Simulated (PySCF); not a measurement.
Mean polarisability (bohr³) of eight compounds of closed-shell metals: PBE beside CAM-B3LYP, computed with PySCF for isolated molecules in the bases named; differences from unrounded values. The eight are the first of their class met in an unordered collection, after screening for sound electronic states; none was chosen by its value. Each molecule has one DFT geometry for both levels.

```csv
molecule,basis,CAM-B3LYP,PBE,difference
"Al(F)2(Et) (C₂H₅AlF₂), SMILES C[CH2][Al]([F])[F]",def2-TZVP,45.0,48.0,3.0
"Al(H)(Br)(OMe) (CH4AlBrO), SMILES C[O][AlH][Br]",def2-TZVP,58.9,63.1,4.1
"CH5AlOSe, SMILES [SeH][AlH][O]C",def2-TZVP,67.2,71.5,4.4
"Al2(mu-OH)2(H)4 (Al2H6O2), SMILES [AlH2][OH].[AlH2][OH] (of the two monomers; the molecule is their bridged dimer), neutral, multiplicity 1",def2-TZVP,57.9,61.6,3.7
"Al(AsH2)(Me)(OH) (CH6AlAsO), SMILES [CH3][Al]([OH])[AsH2]",def2-TZVP,73.1,77.3,4.2
"CH3BrMgS, SMILES C[S][Mg][Br]",def2-TZVP,76.4,82.2,5.8
"Al(H)(Et)(OMe) (C3H9AlO), SMILES [O]([AlH][CH2]C)C",def2-TZVP,66.4,70.7,4.3
"Mg(Br)(OMe) (CH3BrMgO), SMILES [Mg]([Br])[O]C",def2-TZVPD,61.9,67.9,6.0
```

PBE lies below CAM-B3LYP in 0 and above it in 8 of the eight; the mean signed difference is 4.4 and the largest 6.0 bohr³.
